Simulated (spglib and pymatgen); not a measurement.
**K$_{2}$LiRuF$_{6}$: one structure**

```cif
data_F24K8Li4Ru4
_chemical_formula_sum 'K8 Li4 Ru4 F24'
_space_group_name_H-M_alt 'Fm-3m'
_space_group_IT_number 225
_space_group_name_Hall '-F 4 2 3'
_cell_length_a 8.20691
_cell_length_b 8.20691
_cell_length_c 8.20691
_cell_angle_alpha 90.000
_cell_angle_beta 90.000
_cell_angle_gamma 90.000
loop_
_atom_site_label
_atom_site_type_symbol
_atom_site_symmetry_multiplicity
_atom_site_Wyckoff_symbol
_atom_site_fract_x
_atom_site_fract_y
_atom_site_fract_z
_atom_site_occupancy
K1 K 8 c 0.25000 0.25000 0.25000 1
Li1 Li 4 b 0.50000 0.50000 0.50000 1
Ru1 Ru 4 a 0.00000 0.00000 0.00000 1
F1 F 24 e 0.00000 0.00000 0.24698 1
```

Question: List the strongest reflections for Cu Kα radiation (λ = 1.54184 Å).

Answer: Simulated powder pattern, Cu Kα, λ = 1.54184 Å (kinematic, ideal powder, no thermal factors, no anomalous dispersion; the 30 strongest lines at most, above 1 %, up to 2θ = 90°):

```json
[
 {"2θ (°)": "18.73", "d (Å)": "4.738", "I/Imax (%)": "100", "hkl": "(111)"},
 {"2θ (°)": "21.66", "d (Å)": "4.103", "I/Imax (%)": "23", "hkl": "(200)"},
 {"2θ (°)": "30.82", "d (Å)": "2.902", "I/Imax (%)": "97", "hkl": "(220)"},
 {"2θ (°)": "36.31", "d (Å)": "2.474", "I/Imax (%)": "52", "hkl": "(311)"},
 {"2θ (°)": "37.98", "d (Å)": "2.369", "I/Imax (%)": "13", "hkl": "(222)"},
 {"2θ (°)": "44.14", "d (Å)": "2.052", "I/Imax (%)": "70", "hkl": "(400)"},
 {"2θ (°)": "48.34", "d (Å)": "1.883", "I/Imax (%)": "21", "hkl": "(331)"},
 {"2θ (°)": "49.68", "d (Å)": "1.835", "I/Imax (%)": "9.9", "hkl": "(420)"},
 {"2θ (°)": "54.80", "d (Å)": "1.675", "I/Imax (%)": "36", "hkl": "(422)"},
 {"2θ (°)": "58.43", "d (Å)": "1.579", "I/Imax (%)": "17", "hkl": "(511)+(333)"},
 {"2θ (°)": "64.20", "d (Å)": "1.451", "I/Imax (%)": "38", "hkl": "(440)"},
 {"2θ (°)": "67.52", "d (Å)": "1.387", "I/Imax (%)": "17", "hkl": "(531)"},
 {"2θ (°)": "68.61", "d (Å)": "1.368", "I/Imax (%)": "4.4", "hkl": "(442)+(600)"},
 {"2θ (°)": "72.90", "d (Å)": "1.298", "I/Imax (%)": "15", "hkl": "(620)"},
 {"2θ (°)": "76.05", "d (Å)": "1.252", "I/Imax (%)": "5.6", "hkl": "(533)"},
 {"2θ (°)": "77.09", "d (Å)": "1.237", "I/Imax (%)": "1.7", "hkl": "(622)"},
 {"2θ (°)": "81.20", "d (Å)": "1.185", "I/Imax (%)": "12", "hkl": "(444)"},
 {"2θ (°)": "84.26", "d (Å)": "1.149", "I/Imax (%)": "9.2", "hkl": "(551)+(711)"},
 {"2θ (°)": "85.28", "d (Å)": "1.138", "I/Imax (%)": "1.9", "hkl": "(640)"},
 {"2θ (°)": "89.33", "d (Å)": "1.097", "I/Imax (%)": "19", "hkl": "(642)"}
]
```

Structure: Materials Project mp-1111923, relaxed with DFT. (spglib and pymatgen; tolerance 0.01 Å.)
